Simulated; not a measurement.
A self-consistent single point of CdS (R3m, 2 atoms in the cell) with the unnamed code

Method: PBE (plane waves, PAW; the unnamed code).

The input file:

Input for the unnamed code:
```yaml
crystal:
  lattice:
    - [0.000000, 2.895450, 2.895450]
    - [2.895450, 0.000000, 2.895450]
    - [2.895450, 2.895450, 0.000000]
  atoms:
    - { symbol: Cd, position: [0.004985, 0.004985, 0.004985] }
    - { symbol: S, position: [0.250000, 0.250000, 0.250000] }
basis:
  ecutwfc: 420.0
kpoints:
  mp_grid: { grid: [7, 7, 7] }
hamiltonian:
  xc: pbe
  pseudopotentials: { kind: paw }
scf:
  occupations: { method: fermi_dirac, width: 0.02 }
output:
  forces: true
  eigenvalues: true
  stress: true
```

Output (repeated stretches shortened):

```
WARN dft: RAYON_NUM_THREADS=1 ignored (pool sized by the plan → 1); use --threads N
Pseudopotentials: kind: paw
Pseudopotential: Cd, paw, valence charge 20
Pseudopotential: S, paw, valence charge 6
Crystal: 2 atoms, lattice volume = 48.549 Å³
Basis set: ecut = 420 eV, 941 PW (Γ), exchange–correlation on 60×60×60 points (8 copies of the dense FFT grid, shifted against one another)
Bands: 17, of which v1, the nominal top of the filled ones, is band 13 counted from 1 (12 counted from 0)
Symmetry: 6 space group operations
Space group: R3m (ITA 160), of the structure as read, at distance tolerance 3.6e-5 Å
k-points: 44 of 343 (time reversal used)
Initial density: superposition of atomic densities (neutral atoms: chi_scale 0, normalization atom), corrected by the library's trained network
Initial wavefunctions: pseudopotential atomic-orbital guess
Eigensolver: davidson
Functional: x = pbe(κ = 0.804, μ = 0.2195149727645171), c = pbe(β = 0.06672455060314922)
SCF iter   1: F=—  HF=-9157.775270 eV  |F-HF|=—  |Δ(HF+E_count)|=         —  Δρ=5.91e-4  dr2=1.84e-4  ethr=1.77e-3  ⟨swp⟩=5.9  Hψ=3888  notcnv=0
all-band conjugate gradients solve this SCF's bands
preconditioner: auto → none
SCF iter   2: F=—  HF=-9157.775930 eV  |F-HF|=—  |Δ(HF+E_count)|=   6.61e-4  Δρ=3.19e-4  dr2=2.84e-5  ethr=7.08e-7  ⟨swp⟩=2.6  Hψ=1749  notcnv=0
SCF iter   3: F=—  HF=-9157.775955 eV  |F-HF|=—  |Δ(HF+E_count)|=   2.50e-5  Δρ=1.15e-4  dr2=2.95e-6  ethr=1.09e-7  ⟨swp⟩=2.3  Hψ=1245  notcnv=0
SCF iter   4: F=—  HF=-9157.775976 eV  |F-HF|=—  |Δ(HF+E_count)|=   2.06e-5  Δρ=3.21e-5  dr2=2.49e-7  ethr=1.13e-8  ⟨swp⟩=2.0  Hψ=1144  notcnv=0
iter 5 did not close the SCF: its close was put off for the readings that it lacked (scf_convergence_deferred on its scf_iter line)
SCF iter   5: F=-9157.775978 eV  HF=-9157.775978 eV  |F-HF|=5.58e-8  |Δ(HF+E_count)|=   1.88e-6  Δρ=7.31e-6  dr2=3.39e-8  ethr=9.59e-10  ⟨swp⟩=2.0  Hψ=1144  notcnv=0
SCF iter   6: F=-9157.775978 eV  HF=-9157.775978 eV  |F-HF|=2.66e-9  |Δ(HF+E_count)|=   6.94e-8  Δρ=3.23e-6  dr2=3.29e-9  ethr=1.30e-10  ⟨swp⟩=2.0  Hψ=2500  notcnv=0
SCF 1 converged in 6 iterations: F = -9157.775978 eV  dr2 = 3.29e-9
SCF converged after 6 iterations
Free energy (F): -9157.775978 eV
Harris-Foulkes:  -9157.775978 eV  (|F-HF|=2.66e-9)
Internal energy: -9157.775978 eV  (E = F + TS)
E sigma→0 (E₀):  -9157.775978 eV
Fermi energy:    7.831540 eV
--- Per-component energies (eV) ---
  E_band       = -500.166671
  E_kinetic    = 612.621535
  E_local      = -3980.007268  (includes V_loc(G=0)·N_el)
  E_nonlocal   = 62.115706
  E_hartree    = 1829.906699
  E_xc         = -274.280190
  E_vxc        = -309.640530  (∫ρ·V_xc dr)
  E_paw        = -4683.683718  (= ΣΔE_a)
  E_vpaw       = -545.068369  (= ΣTr[D̂ρ^β])
  E_aug_tail   = 0.000015  (compensation charges beyond the density's cutoff)
  E_ewald      = -2724.448758
  E_smearing   = -0.000000  (= −TS)
  E_closure    = -0.000000  (closes the sum)
  Σ components = -9157.775978   (vs F -9157.775978, Δ=0.00e0)
--- Forces (eV/Å), atoms counted from 1 ---
  atom   1  Cd    -0.17821579    -0.17821579    -0.17821579
  atom   2  S      0.17821276     0.17821276     0.17821276
  max |Σ_I F_I| component: 3.03e-6 eV/Å
--- Stress (GPa, compression-positive) ---
        4.425939       0.807009       0.807009
        0.807009       4.425939       0.807009
        0.807009       0.807009       4.425939
  P = ⅓ Tr σ = 4.4259 GPa (44.259 kbar)
  The stress holds the Pulay correction. Without it, at fixed plane waves, as pw.x and ABINIT print it: P = 4.3882 GPa
--- Band table (eV; the first three rows and the last of 44) ---
  k-point 0: bands = ["-94.1219", "-55.1952", "-55.1951", "-55.1951", "-5.2830", "-0.6278", "-0.5635", "-0.5635", "-0.0737", "-0.0737", "7.2026", "7.2303", "7.2303", "8.4165", "13.7327", "13.7327", "13.7688"]
  k-point 1: bands = ["-94.1219", "-55.1953", "-55.1952", "-55.1951", "-5.1996", "-0.5946", "-0.5372", "-0.4923", "-0.0750", "-0.0735", "5.9884", "7.0374", "7.0823", "9.3945", "13.4354", "13.9588", "14.0392"]
  k-point 2: bands = ["-94.1219", "-55.1956", "-55.1953", "-55.1952", "-5.0111", "-0.5284", "-0.4884", "-0.2253", "-0.0657", "-0.0594", "4.2843", "6.6882", "6.7753", "10.1466", "13.6634", "14.1892", "14.3759"]
  k-point 43: bands = ["-94.1219", "-55.1959", "-55.1953", "-55.1953", "-4.7932", "-0.4066", "-0.3799", "-0.0729", "-0.0478", "0.3604", "2.7586", "5.7032", "6.2538", "11.0661", "13.4661", "14.6625", "14.9954"]
```

The run converged in 6 iterations.

The starting cell has typed, rounded lattice constants, without a prior relaxation at this level. Its lattice was rescaled by up to half a per cent. One atom was moved a little off its site on purpose. With a pressure of about 4 GPa the cell is away from its equilibrium volume at this level. The unnamed code's pressure includes its estimate of the finite-basis (Pulay) stress.
